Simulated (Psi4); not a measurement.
C4H14AlN, triplet, geometry from GFN2-xTB (such geometries of metal compounds can be far from the true shape) (a higher spin typed on purpose: for a closed-shell molecule this is an excited state); Psi4 with CCSD(T)/STO-3G.

Psi4 was given this input:
```
memory 2 GB

molecule {
0 3
Al    1.26522483   -0.09768023    1.35069104
H     0.96269110   -1.68363731    1.24854830
H     2.76599797   -0.44413377    0.62153364
H     2.33581031    1.11430550    0.53148215
C    -1.98319908   -0.40032117    0.86784726
C    -1.16589855   -0.69906139   -0.37784145
N     0.03266084    0.13266517   -0.48253855
C     0.85102880   -0.35309999   -1.58008628
C    -0.31110275    1.52771331   -0.69875170
H    -1.30145698   -0.36783149    1.72463916
H    -2.50903594    0.54848592    0.79559903
H    -2.71631998   -1.18700835    1.02406371
H    -0.82274197   -1.73413215   -0.32102100
H    -1.78476675   -0.58776105   -1.28214376
H     1.19461224   -1.35863238   -1.34003334
H     1.72395345    0.28686064   -1.68980496
H     0.29735809   -0.37478621   -2.52589938
H    -0.92675759    1.66126393   -1.59591760
H    -0.84740729    1.91202951    0.16711028
H     0.60654401    2.10477956   -0.80637713
}

set {
  basis sto-3g
  reference uhf
}

energy('ccsd(t)')
print_variables()
```

### Question
Predict the main parts of the log of this Psi4 run.

### Answer

```
   => Loading Basis Set <=

    Name: STO-3G
    Role: ORBITAL
    Keyword: BASIS

         ---------------------------------------------------------
                                   SCF
               by Justin Turney, Rob Parrish, Andy Simmonett
                          and Daniel G. A. Smith
                              UHF Reference
         ---------------------------------------------------------

  ==> Geometry <==

    Molecular point group: c1
    Full point group: C1

    Geometry (in Angstrom), charge = 0, multiplicity = 3:

       Center              X                  Y                   Z               Mass
    ------------   -----------------  -----------------  -----------------  -----------------
         AL           1.243346841156    -0.097814732996     1.304660209591    26.981538530000
         H            0.940813111156    -1.683771812996     1.202517469591     1.007825032230
         H            2.744119981156    -0.444268272996     0.575502809591     1.007825032230
         H            2.313932321156     1.114170997004     0.485451319591     1.007825032230
         C           -2.005077068844    -0.400455672996     0.821816429591    12.000000000000
         C           -1.187776538844    -0.699195892996    -0.423872280409    12.000000000000
         N            0.010782851156     0.132530667004    -0.528569380409    14.003074004430
         C            0.829150811156    -0.353234492996    -1.626117110409    12.000000000000
         C           -0.332980738844     1.527578807004    -0.744782530409    12.000000000000
         H           -1.323334968844    -0.367965992996     1.678608329591     1.007825032230
         H           -2.530913928844     0.548351417004     0.749568199591     1.007825032230
         H           -2.738197968844    -1.187142852996     0.978032879591     1.007825032230
         H           -0.844619958844    -1.734266652996    -0.367051830409     1.007825032230
         H           -1.806644738844    -0.587895552996    -1.328174590409     1.007825032230
         H            1.172734251156    -1.358766882996    -1.386064170409     1.007825032230
         H            1.702075461156     0.286726137004    -1.735835790409     1.007825032230
         H            0.275480101156    -0.374920712996    -2.571930210409     1.007825032230
         H           -0.948635578844     1.661129427004    -1.641948430409     1.007825032230
[...]
  @UHF Final Energy:  -450.29700830262522
    Total Energy =                       -450.2970083026252155
[...]
     29  27  11   1        -0.0253133773
     29  27   4   1         0.0249327487
     29  27   6   1        -0.0216131473
     28  26   0   0        -0.0203371250

    SCF energy       (wfn)                    = -450.297008302625215
    Reference energy (file100)                = -450.297008302626352

    Opposite-spin MP2 correlation energy      =   -0.261118231024261
    Same-spin MP2 correlation energy          =   -0.034725617001619
    Singles MP2 correlation energy            =   -0.000000000000000
    MP2 correlation energy                    =   -0.295843848025880
      * MP2 total energy                      = -450.592852150652220

    Opposite-spin CCSD correlation energy     =   -0.362717945528999
    Same-spin CCSD correlation energy         =   -0.030351889938199
    Singles CCSD correlation energy           =   -0.000000000000000
    CCSD correlation energy                   =   -0.393069835467198
      * CCSD total energy                     = -450.690078138093554

            **************************
            *                        *
            *        CCTRIPLES       *
            *                        *
            **************************

    Wave function   =    CCSD_T
    Reference wfn   =      UHF

    Nuclear Rep. energy (wfn)                =  328.372130650064776
    SCF energy          (wfn)                = -450.297008302625215
    Reference energy    (file100)            = -450.297008302626352
    CCSD energy         (file100)            =   -0.393069835467198
    Total CCSD energy   (file100)            = -450.690078138093554

    Number of ijk index combinations:
    Spin Case AAA:                                4060
    Spin Case BBB:                                3276
    Spin Case AAB:                               12180
    Spin Case ABB:                               11340
    AAA (T) energy                             =   -0.000054940756304
    BBB (T) energy                             =   -0.000063435971160
    AAB (T) energy                             =   -0.001828466655608
    ABB (T) energy                             =   -0.001779790055132
    (T) energy                                   =   -0.003726633438203
      * CCSD(T) total energy                     = -450.693804771531745

  Variable Map:
  ----------------------------------------------------------------------------
[...]
  Array Variable Map:
  ----------------------------------------------------------------------------
[...]
[...]
```
